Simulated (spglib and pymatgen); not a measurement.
Space group Pnma (No. 62); a = 8.2143 Å, b = 3.9543 Å, c = 13.7321 Å, α = 90.00°, β = 90.00°, γ = 90.00°

```csv
atom,site,symmetry,x,y,z
Ce,4c,.m.,0.0913,0.2500,0.8280
Cr,4c,.m.,0.3390,0.2500,0.0522
Se,4c,.m.,0.0143,0.7500,0.3920
Se,4c,.m.,0.1919,0.2500,0.2124
Se,4c,.m.,0.3412,0.2500,0.4947
```

Question: List the spots of the zero-order Laue zone for the beam along [011].

Answer: one of each Friedel pair, out to 0.66 1/Å (kinematic intensities, thin crystal, no double diffraction; above 0.5 % of the strongest):

```json
[
 {"hkl": "200", "g (1/Å)": "0.243", "d (Å)": "4.107", "I (%)": "1.6"},
 {"hkl": "0 1 -1", "g (1/Å)": "0.263", "d (Å)": "3.800", "I (%)": "29"},
 {"hkl": "1 1 -1", "g (1/Å)": "0.290", "d (Å)": "3.449", "I (%)": "9.5"},
 {"hkl": "1 -1 1", "g (1/Å)": "0.290", "d (Å)": "3.449", "I (%)": "9.5"},
 {"hkl": "2 1 -1", "g (1/Å)": "0.359", "d (Å)": "2.789", "I (%)": "100"},
 {"hkl": "2 -1 1", "g (1/Å)": "0.359", "d (Å)": "2.789", "I (%)": "100"},
 {"hkl": "3 1 -1", "g (1/Å)": "0.450", "d (Å)": "2.221", "I (%)": "10"},
 {"hkl": "3 -1 1", "g (1/Å)": "0.450", "d (Å)": "2.221", "I (%)": "10"},
 {"hkl": "400", "g (1/Å)": "0.487", "d (Å)": "2.054", "I (%)": "21"},
 {"hkl": "4 1 -1", "g (1/Å)": "0.554", "d (Å)": "1.807", "I (%)": "1.0"},
 {"hkl": "4 -1 1", "g (1/Å)": "0.554", "d (Å)": "1.807", "I (%)": "1.0"},
 {"hkl": "3 2 -2", "g (1/Å)": "0.641", "d (Å)": "1.561", "I (%)": "25"},
 {"hkl": "3 -2 2", "g (1/Å)": "0.641", "d (Å)": "1.561", "I (%)": "25"},
 {"hkl": "5 1 -1", "g (1/Å)": "0.663", "d (Å)": "1.508", "I (%)": "3.4"},
 {"hkl": "5 -1 1", "g (1/Å)": "0.663", "d (Å)": "1.508", "I (%)": "3.4"}
]
```

Structure: Materials Project mp-20170, relaxed with DFT. (spglib and pymatgen; tolerance 0.01 Å.)
